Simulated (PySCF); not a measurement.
Potential energy curve for AlF, singlet.

Calculation: CCSD(T) on UHF/cc-pVDZ, 6 core orbitals frozen run with PySCF.

Question: Relative to R = 1.70 Å, what are the energies at R = 1.33, 1.41, 2.25, 3.31 Å?

Answer: 3.726 eV at 1.33 Å, 1.967 eV at 1.41 Å, 1.716 eV at 2.25 Å, 5.183 eV at 3.31 Å.

The unrestricted determinant behind UCCSD(T) is spin-contaminated at 3.00 to 6.63 Å (<S²> up to 1.0, against 0.00 for a pure singlet).
